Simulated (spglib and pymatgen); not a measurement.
Space group P2₁/c (No. 14); a = 6.020 Å, b = 12.855 Å, c = 5.881 Å, α = 90.00°, β = 111.19°, γ = 90.00°

| atom | site | symmetry | x | y | z |
|---|---|---|---|---|---|
| Ca | 4e | 1 | 0.4356 | 0.3779 | 0.2805 |
| Cu | 2a | -1 | 0.0000 | 0.0000 | 0.0000 |
| H | 4e | 1 | 0.2977 | 0.1425 | 0.2019 |
| H | 4e | 1 | 0.0895 | 0.2062 | 0.0093 |
| As | 4e | 1 | 0.2281 | 0.6223 | 0.0468 |
| O | 4e | 1 | 0.7612 | 0.4619 | 0.1834 |
| O | 4e | 1 | 0.6909 | 0.0532 | 0.1859 |
| O | 4e | 1 | 0.0452 | 0.3216 | 0.0176 |
| O | 4e | 1 | 0.5447 | 0.2068 | 0.4432 |
| O | 4e | 1 | 0.1779 | 0.1355 | 0.0333 |

Problem. Which lines does a powder of this crystal give with Cu Kα radiation (λ = 1.54184 Å)?

Solution. Simulated powder pattern, Cu Kα, λ = 1.54184 Å (kinematic, ideal powder, no thermal factors, no anomalous dispersion; the 30 strongest lines at most, above 1 %, up to 2θ = 90°):

| 2θ (°) | d (Å) | I/Imax (%) | hkl |
|---|---|---|---|
| 13.78 | 6.428 | 29 | (020) |
| 17.24 | 5.144 | 33 | (110) |
| 21.01 | 4.228 | 15 | (120) |
| 22.80 | 3.901 | 42 | (-1 2 1) |
| 26.16 | 3.406 | 32 | (130) |
| 26.40 | 3.376 | 73 | (031) |
| 27.42 | 3.252 | 17 | (111) |
| 27.63 | 3.228 | 39 | (-1 3 1) |
| 27.76 | 3.214 | 28 | (040) |
| 30.00 | 2.979 | 100 | (121) |
| 30.68 | 2.914 | 43 | (-1 0 2) |
| 30.88 | 2.895 | 68 | (-2 1 1) |
| 31.48 | 2.842 | 19 | (-1 1 2) |
| 32.09 | 2.789 | 11 | (140) |
| 32.66 | 2.742 | 17 | (002)+(210) |
| 33.21 | 2.697 | 25 | (-2 2 1) |
| 39.57 | 2.277 | 20 | (-1 5 1) |
| 41.85 | 2.159 | 14 | (-1 4 2) |
| 42.78 | 2.114 | 16 | (240) |
| 46.56 | 1.950 | 23 | (-2 4 2) |
| 47.48 | 1.915 | 10 | (-3 2 1) |
| 48.59 | 1.874 | 9.9 | (-1 2 3) |
| 49.21 | 1.852 | 9.9 | (310) |
| 50.51 | 1.807 | 27 | (161) |
| 52.01 | 1.758 | 14 | (023) |
| 52.67 | 1.738 | 10 | (-2 6 1) |
| 53.44 | 1.715 | 12 | (330) |
| 54.58 | 1.681 | 10 | (033) |
| 56.31 | 1.634 | 15 | (-3 4 2) |
| 62.34 | 1.489 | 21 | (242) |

Structure: Materials Project mp-1202137, relaxed with DFT. (spglib and pymatgen; tolerance 0.01 Å.)
